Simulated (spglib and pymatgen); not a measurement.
Er₅P₁₂Ru₁₉ in P-62m

Space group P-62m (No. 189); a = 12.510 Å, b = 12.510 Å, c = 3.962 Å, α = 90.00°, β = 90.00°, γ = 120.00°

```
atom  site  symmetry       x       y       z
----  ----  --------  ------  ------  ------
Er      3g       m2m  0.1848  0.1848  0.5000
Er      2c      -6..  0.3333  0.6667  0.0000
P       3f       m2m  0.0000  0.1834  0.0000
P       6k       m..  0.1702  0.4780  0.5000
P       3f       m2m  0.0000  0.6278  0.0000
Ru      3f       m2m  0.0000  0.4453  0.0000
Ru      3g       m2m  0.7172  0.7172  0.5000
Ru      6j       m..  0.1842  0.3769  0.0000
Ru      6k       m..  0.1262  0.6350  0.5000
Ru      1a      -62m  0.0000  0.0000  0.0000
```

**Question.** How many optical modes are there at Γ, of which symmetry, and which show in IR and Raman spectra?

**Answer.** Point group -6m2, 36 atoms in the primitive cell, 108 modes. Γ = 11A1' + 11A2' + 25E' + 4A1'' + 10A2'' + 11E''. Acoustic: E' + A2''. IR active: 24E' + 9A2''. Raman active: 11A1' + 24E' + 11E''. Silent: 11A2' + 4A1''. (Labels as in phonopy's character tables, standard setting.)

The structure is the DFT-relaxed one (GGA, GGA+U or r2SCAN) of Materials Project entry mp-1200410. Analysis: spglib and pymatgen, 0.01 Å.
